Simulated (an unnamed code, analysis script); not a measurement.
**CrBr2: spin spirals and exchange**

Spirals are solved in the crystal's own cell at each q. What do they say of the order in CrBr2?

Main program and level: unnamed code; PBE with U = 3.5 eV on Cr d, PAW set soft_2.

Most raw output is cut from this account.

**1. The structure**

The structure is monoclinic, space group C2/m (No. 12). The conventional cell has a = 7.489 Å, b = 3.662 Å, c = 6.507 Å, α = 90.00°, β = 96.41°, γ = 90.00°. Nearest to Cr lie 6 Br at 2.55 to 3.20 Å. Br has 3 Cr at 2.55 to 3.20 Å nearest. Farther neighbours and most contacts between anions are not listed.

Structure file:

```cif
data_structure
_symmetry_space_group_name_H-M 'P 1'
_symmetry_Int_Tables_number 1
_cell_length_a 4.1684
_cell_length_b 4.1684
_cell_length_c 6.5067
_cell_angle_alpha 95.760
_cell_angle_beta 95.760
_cell_angle_gamma 52.115
_cell_volume 88.67
loop_
_atom_site_label
_atom_site_type_symbol
_atom_site_fract_x
_atom_site_fract_y
_atom_site_fract_z
_atom_site_occupancy
Cr1 Cr 0.00000 0.00000 0.00000 1
Br2 Br 0.64577 0.64577 0.23323 1
Br3 Br 0.35423 0.35423 0.76677 1
```

The cell comes from the Materials Project, a database of computed structures, and the real compound, where it exists, may take another one.

**2. Two spin channels first**

First a free collinear run, to see which state the typed moments lead to.

input.yaml reads:

```yaml
crystal:
  lattice:
    - [3.744669, -1.831055, 0.0]
    - [3.744669, 1.831055, 0.0]
    - [-0.726847, 0.0, 6.465946]
  atoms:
    - { symbol: Cr, position: [0.0, 0.0, 0.0], spin: 3.0 }
    - { symbol: Br, position: [0.645774, 0.645774, 0.233228] }
    - { symbol: Br, position: [0.354226, 0.354226, 0.766772] }
magnetization:
  spin_polarized: true
kpoints:
  mp_grid: { grid: [8, 8, 4] }
hamiltonian:
  xc: pbe
  hubbard: { sites: [{ species: Cr, l: d, u_eff: 3.5 }] }
scf:
  occupations: { method: fermi_dirac, width: 0.05 }
  max_iter: 120
  convergence: { dr2_threshold: 1.0e-08 }
output:
  write_density: true
  write_potential: true
  elf: true
  volumetric_format: npy
```

Launch:

```bash
dft run input.yaml --threads 1 --pin off --max-ram 2048MiB --backend cpu --events-out ev --progress --plain --runs-dir out
```

Run time: 22 s. Hardware: 1 thread of Arm Neoverse V2, shared host; peak memory 0.51 GiB.

Spin moment in the atom's sphere by atom:

| atom | spin moment in the atom's sphere (μB) |
| --- | --- |
| Cr1 | 3.59 |
| Br2 | -0.05 |
| Br3 | -0.05 |

Tables count atoms from 1; parts of the log count from 0.

The run ends ferromagnetic, with a net moment of 4 μB a cell. With one Cr atom carrying the moment, parallel order of its images is forced by the cell, not found.

Spin density in the ac plane of the conventional cell at fractional y = 0.000, with atoms of Cr and Br within 0.2 Å of it.

Values in e/Å³, 10 rows by 16 columns, each cell a mean:
```
2.4 0.7 0.1 0.0 0.0 0.0 0.0 0.0 0.0 0.0 0.0 0.0 0.0 0.1 0.5 1.9
0.2 0.1 0.0 0.0 0.0 0.0 0.0 0.0 0.0 0.0 0.0 0.0 0.0 0.0 0.1 0.2
0.0 0.0 0.0 0.0 0.0 0.0 0.0 0.0 0.0 0.0 0.0 0.0 0.0 0.0 0.0 0.0
0.0 0.0 0.0 0.0 0.0 0.0 0.0 0.0 0.0 0.0 0.0 0.0 0.0 0.0 0.0 0.0
0.0 0.0 0.0 0.0 0.0 0.0 0.0 0.0 0.0 0.0 0.0 0.0 0.0 0.0 0.0 0.0
0.0 0.0 0.0 0.0 0.0 0.0 0.0 0.0 0.0 0.0 0.0 0.0 0.0 0.0 0.0 0.0
0.0 0.0 0.0 0.0 0.0 0.0 0.0 0.0 0.0 0.0 0.0 0.0 0.0 0.0 0.0 0.0
0.0 0.0 0.0 0.0 0.0 0.0 0.0 0.0 0.0 0.0 0.0 0.0 0.0 0.0 0.0 0.0
0.4 0.2 0.1 0.0 0.0 0.0 0.0 0.0 0.0 0.0 0.0 0.0 0.0 0.0 0.1 0.3
3.5 1.1 0.2 0.0 0.0 0.0 0.0 0.0 0.0 0.0 0.0 0.0 0.0 0.1 0.5 2.5
```
Columns run along a (7.5 Å), rows up along c (6.5 Å), edges of the conventional cell, whose origin can differ from the input's. Atoms in or near the plane, at fractional coordinates: Cr at (0.00, 0.00), Br at (0.65, 0.23), Br at (0.35, 0.77).

Valence density in the ac plane of the conventional cell at fractional y = 0.000, with atoms of Cr and Br within 0.2 Å of it. It is the smooth field of the valence electrons, not physical close to the nuclei.

Ten steps, logarithmic in the rise over the least value, from '0' (0 e/Å³) to '9' (19 e/Å³), each cell a mean:
```
973101112110000000268
641112333211000000146
210013434321000000112
000123323431000000000
000123323421000000000
000023444320000000000
000012333210000000000
000001111000000000000
000000000000000000000
000000000000001000000
000000000001122210000
000000000012333321000
000000000013433431000
000000000023312431000
111000000023333421001
431100000013343321113
863100000012222110147
984100000011111000269
```
Columns run along a (7.5 Å), rows up along c (6.5 Å), edges of the conventional cell, whose origin can differ from the input's. Atoms in or near the plane, at fractional coordinates: Cr at (0.00, 0.00), Br at (0.65, 0.23), Br at (0.35, 0.77).

ELF in the ac plane of the conventional cell at fractional y = 0.000, with atoms of Cr and Br within 0.2 Å of it. It is the smooth field of the valence electrons, not physical close to the nuclei.

Ten even steps from '0' (0.00) to '9' (0.92), each cell a mean:
```
973113666521111001269
642137888863100001146
211279855885100000112
111489401786200000111
001599402896200000000
001589868985100000000
001479999973000000000
000147888630000000000
000012444200011100000
000000000002577531000
000000000037899874100
000000000269999996200
000000000489734897300
000000001488401797200
111100001478513896211
431100000268878973123
873100000136788741147
984111122112454311269
```
Columns run along a (7.5 Å), rows up along c (6.5 Å), edges of the conventional cell, whose origin can differ from the input's. Atoms in or near the plane, at fractional coordinates: Cr at (0.00, 0.00), Br at (0.65, 0.23), Br at (0.35, 0.77).

Each spiral starts from these moments, tilted 90° from the rotation axis z (a flat spiral), and is free to relax. Spin–orbit coupling is switched off, so the energy does not depend on how the axis lies in the crystal. The folder named start holds the saved collinear state, from which each run begins.

**3. q = (0, 0, 0)**

The reference is the same input at q = 0, so that basis and exchange-correlation form match those at other q. Every q is chosen so that q/2 is a mesh vector: every spiral then samples the k-points of q = 0, and much mesh noise cancels.

input.yaml, the sections that differ from step 2:

```yaml
crystal:
  lattice:
    - [3.744669, -1.831055, 0.0]
    - [3.744669, 1.831055, 0.0]
    - [-0.726847, 0.0, 6.465946]
  atoms:
    - { symbol: Cr, position: [0.0, 0.0, 0.0], spin: 3.59, spin_axis: [1.0, 0.0, 0.0] }
    - { symbol: Br, position: [0.645774, 0.645774, 0.233228] }
    - { symbol: Br, position: [0.354226, 0.354226, 0.766772] }
basis:
  ecutwfc: 420.0
magnetization:
  noncollinear: true
  spin_spiral: { q: [0.0, 0.0, 0.0] }
checkpoint:
  read: start
# kpoints, hamiltonian, scf: as in step 2
# output: removed
```

Run time: 2.3 min. Hardware: 1 thread; peak memory 1.7 GiB.

The largest moment is 3.59 μB, against 3.59 μB in the collinear run.

**4. q = (-0.75, -0.25, 0)**

Only q changes. The cell stays that of the crystal, since the generalised Bloch theorem carries the rotation from cell to cell.

input.yaml, as its differences from that of step 3:

```diff
@@ -22,3 +22,3 @@
   noncollinear: true
-  spin_spiral: { q: [0.0, 0.0, 0.0] }
+  spin_spiral: { q: [-0.75, -0.25, 0.0] }
 checkpoint:
```

Wall time 3.6 min (1 thread); peak memory 1.8 GiB.

The energy of the cell lies 1.63 meV below that at q = 0, and the largest moment is 3.58 μB against 3.59 μB.

**5. q = (-0.5, -0.5, 0)**

input.yaml, as its differences from that of step 4:

```diff
@@ -22,3 +22,3 @@
   noncollinear: true
-  spin_spiral: { q: [-0.75, -0.25, 0.0] }
+  spin_spiral: { q: [-0.5, -0.5, 0.0] }
 checkpoint:
```

The job ended after 3.6 min (1 thread; peak memory 1.8 GiB).

The energy of the cell lies 5.56 meV below that at q = 0, and the largest moment is 3.59 μB against 3.59 μB.

**6. q = (-0.25, -0.25, 0)**

input.yaml, as its differences from that of step 5:

```diff
@@ -22,3 +22,3 @@
   noncollinear: true
-  spin_spiral: { q: [-0.5, -0.5, 0.0] }
+  spin_spiral: { q: [-0.25, -0.25, 0.0] }
 checkpoint:
```

It took 3.3 min on 1 thread; peak memory 1.7 GiB.

The energy of the cell lies 2.62 meV below that at q = 0, and the largest moment is 3.59 μB against 3.59 μB.

**7. q = (0, 0, 0.5)**

input.yaml, as its differences from that of step 6:

```diff
@@ -22,3 +22,3 @@
   noncollinear: true
-  spin_spiral: { q: [-0.25, -0.25, 0.0] }
+  spin_spiral: { q: [0.0, 0.0, 0.5] }
 checkpoint:
```

It took 3.9 min on 1 thread; peak memory 1.8 GiB.

The energy of the cell lies 0.019 meV above that at q = 0, and the largest moment is 3.59 μB against 3.59 μB.

The other 2 runs of this kind were made alike; their results stand in the table below.

**8. E(q)**

| q (reciprocal lattice) | path length (1/Å) | E(q) − E(0) (meV a magnetic atom) | \|m\| Cr no. 1 (μB) |
| --- | --- | --- | --- |
| (0, 0, 0) | 0.000 | 0.00 | 3.59 |
| (-0.25, 0.25, 0) | 0.858 | -1.63 | 3.58 |
| (-0.5, 0, 0) | 1.280 | -1.94 | 3.58 |
| (-0.75, -0.25, 0) | 1.702 | -1.63 | 3.58 |
| (-0.5, -0.5, 0) | 2.560 | -5.56 | 3.59 |
| (-0.25, -0.25, 0) | 2.982 | -2.62 | 3.59 |
| (0, 0, 0) | 3.404 | 0.00 | 3.59 |
| (0, 0, 0.5) | 3.890 | 0.02 | 3.59 |

**9. What came out**

* lowest point of the path: q = (-0.5, -0.5, 0), -5.56 meV a magnetic atom from q = 0
* highest point: 0.0190 meV a magnetic atom

**Reading.** The state at q = (-0.5, -0.5, 0) lies 5.56 meV a magnetic atom below the ferromagnetic start, so that start is not the lowest state; a flat spiral with q made of halves, on one magnetic atom a cell, is a collinear order of a doubled cell. The moments change by at most 1 % from their size at q = 0, so they are well localised. No spin model is given, since the independent points are too few for the number of shells that the script fitted. The 7 spiral runs took 24 min of wall time, added up.

[Logs and program files are shortened in this print: banners, set-up blocks, solver, clock and traceback lines can be left out without a mark of their own.]

[Logs are printed without paths, hosts, clocks, repeated set-up lines and the standing remarks that a program may print on its own settings, such as how far it seeks lower states.]

[Hosts, paths, dates, database ids (printed as entryN), source tags and the programs' standing remarks are cut or masked in the printed files.]
